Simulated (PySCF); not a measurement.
Gas-phase reaction: GeH4 + 3 GeF2 = 2 GeH2 + 2 GeF3

Computed with PySCF (xtb for GFN2) and rigid-rotor harmonic-oscillator thermochemistry at 1 bar. † marks an energy on the PBE0/def2-TZVP geometry and frequencies; other levels use their own. MP2 freezes the core. 6-31G* has spherical d functions here. Open shells (unrestricted): GeF3 (multiplicity 2); the rest are closed-shell singlets. GFN2 has no spin-polarisation term. B3LYP is the form with VWN-RPA correlation. Ge: all electrons, no relativistic terms. GeH2, GeF3: computed as isolated molecules; such fragments, hydroxides, amides, oligomers or adducts are transient or little studied in the gas. MP2 isn't extrapolated to the basis-set limit; its ΔH°(298 K) is 479.3 kJ in def2-SVP and 498.7 kJ in def2-TZVPP. The harmonic model lacks anharmonicity and excited electronic states, which grow with temperature; levels with a mode under 35 cm⁻¹ are left out.

```
level               ΔE electronic, kJ  ΔH°(298 K), kJ  ΔS°(298 K), J/K  ΔG°(600 K), kJ
------------------  -----------------  --------------  ---------------  --------------
B3LYP/6-31G*                      517             505               11             496
B3LYP/def2-TZVP†                  530             518               10             511
GFN2-xTB                          708             686               43             658
MP2/def2-SVP†                     491             479               10             472
MP2/def2-TZVPP†                   511             499               10             491
PBE/def2-TZVP†                    527             515               10             507
PBE0/def2-QZVP†                   507             495               10             488
PBE0/def2-SVP†                    504             492               10             484
r2SCAN/def2-TZVP†                 500             489               10             481
ωB97M-V/def2-TZVP†                528             516               10             509
```
ΔH° is lowest at MP2/def2-SVP† and highest at GFN2-xTB. No reference value is set beside these.
